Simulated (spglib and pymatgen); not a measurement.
```cif
data_Cl6Pm2
_chemical_formula_sum 'Pm2 Cl6'
_space_group_name_H-M_alt 'P63/mmc'
_space_group_IT_number 194
_space_group_name_Hall '-P 6c 2c'
_cell_length_a 9.28577
_cell_length_b 9.28577
_cell_length_c 3.74324
_cell_angle_alpha 90.000
_cell_angle_beta 90.000
_cell_angle_gamma 120.000
loop_
_atom_site_label
_atom_site_type_symbol
_atom_site_symmetry_multiplicity
_atom_site_Wyckoff_symbol
_atom_site_fract_x
_atom_site_fract_y
_atom_site_fract_z
_atom_site_occupancy
Pm1 Pm 2 d 0.66667 0.33333 0.25000 1
Cl1 Cl 6 h 0.20900 0.41800 0.25000 1
```

### Question
List the strongest reflections for neutron radiation (λ = 1.5401 Å).

### Answer
Simulated powder pattern, neutron, λ = 1.5401 Å (kinematic, ideal powder, no thermal factors, coherent scattering alone; the 30 strongest lines at most, above 1 %, up to 2θ = 90°):

```
2θ (°)  I/Imax (%)                    hkl
------  ----------  ---------------------
10.99           48             (1 0 -1 0)
19.09           13             (1 1 -2 0)
22.08           42             (2 0 -2 0)
29.35           16             (2 1 -3 0)
32.65          100             (2 0 -2 1)
38.09           29             (2 1 -3 1)
38.75           21             (2 2 -4 0)
40.39           18             (3 1 -4 0)
41.38           43             (3 0 -3 1)
47.39           33             (3 1 -4 1)
48.59           17                 (0002)
49.34           18             (3 2 -5 0)
51.54           19             (4 0 -4 1)
53.98           16             (2 0 -2 2)
59.68           28             (3 3 -6 0)
63.81           18             (2 2 -4 2)
64.97           17             (3 1 -4 2)
69.70           47             (5 1 -6 1)
71.76           21             (3 2 -5 2)
73.96           10             (4 1 -5 2)
75.22           12             (6 0 -6 1)
78.29           12             (5 0 -5 2)
78.45         10.0             (5 2 -7 1)
80.43           38             (3 3 -6 2)
80.51           24             (2 0 -2 3)
82.72           12             (6 1 -7 1)
84.18           14  (5 3 -8 0)+(7 0 -7 0)
84.67           10             (5 1 -6 2)
85.80           15             (3 0 -3 3)
89.04           62  (5 3 -8 1)+(7 0 -7 1)
```

Coordinates from mp-863658 of the Materials Project (computed, not measured). Worked out with spglib and pymatgen to 0.01 Å.
